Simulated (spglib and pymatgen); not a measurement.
```cif
data_Al27Tb9
_chemical_formula_sum 'Tb9 Al27'
_space_group_name_H-M_alt 'R-3m :H'
_space_group_IT_number 166
_space_group_name_Hall '-R 3 2"'
_cell_length_a 6.20262
_cell_length_b 6.20262
_cell_length_c 20.97395
_cell_angle_alpha 90.000
_cell_angle_beta 90.000
_cell_angle_gamma 120.000
loop_
_atom_site_label
_atom_site_type_symbol
_atom_site_symmetry_multiplicity
_atom_site_Wyckoff_symbol
_atom_site_fract_x
_atom_site_fract_y
_atom_site_fract_z
_atom_site_occupancy
Tb1 Tb 6 c 0.00000 0.00000 0.21727 1
Tb2 Tb 3 a 0.00000 0.00000 0.00000 1
Al1 Al 18 h 0.18860 0.37721 0.11031 1
Al2 Al 9 e 0.00000 0.50000 0.00000 1
```

Question: Decompose the zone-centre vibrations into irreducible representations and say which are IR or Raman active.

Answer: Point group -3m, 12 atoms in the primitive cell, 36 modes. Γ = 3A1g + A2g + 4Eg + 2A1u + 6A2u + 8Eu. Acoustic: A2u + Eu. IR active: 5A2u + 7Eu. Raman active: 3A1g + 4Eg. Silent: A2g + 2A1u. (Labels as in phonopy's character tables, standard setting.)

Coordinates from mp-369 of the Materials Project (computed, not measured). By spglib and pymatgen, symprec 0.01 Å.
